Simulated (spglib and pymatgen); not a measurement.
## Ti(SO$_{4}$)$_{2}$ structure problem

Space group R3, hexagonal axes (No. 146); a = 8.3214 Å, b = 8.3214 Å, c = 21.9998 Å, α = 90.00°, β = 90.00°, γ = 120.00°

```csv
atom,site,symmetry,x,y,z
Ti,3a,3.,0.0000,0.0000,0.6424
Ti,3a,3.,0.0000,0.0000,0.3570
Ti,3a,3.,0.0000,0.0000,0.1459
S,9b,1,0.0084,0.2837,0.2503
S,9b,1,0.6622,0.0457,0.0852
O,9b,1,0.4659,0.3147,0.0277
O,9b,1,0.4174,0.1777,0.2457
O,9b,1,0.0751,0.2181,0.1975
O,9b,1,0.0085,0.1887,0.5883
O,9b,1,0.2206,0.1487,0.0970
O,9b,1,0.5866,0.0976,0.1335
O,9b,1,0.2119,0.1767,0.4037
O,9b,1,0.0469,0.2051,0.3058
```

Primitive lattice vectors (Å):
```
 4.1607   2.4022   7.3333
-4.1607   2.4022   7.3333
 0.0000  -4.8044   7.3333
```

Task: Give the reciprocal lattice vectors (with 2π) and the volume of the Brillouin zone.

Result: rows in 1/Å:
```
 0.7551   0.4359   0.2856
-0.7551   0.4359   0.2856
 0.0000  -0.8719   0.2856
```

Zone volume 0.5641 Å⁻³.

Task: Reduce the Γ-centred 4×4×4 Monkhorst–Pack mesh by symmetry and time reversal: how many points are left?

Result: 14 of 64.

Coordinates from mp-775149 of the Materials Project (computed, not measured). By spglib and pymatgen, symprec 0.01 Å.
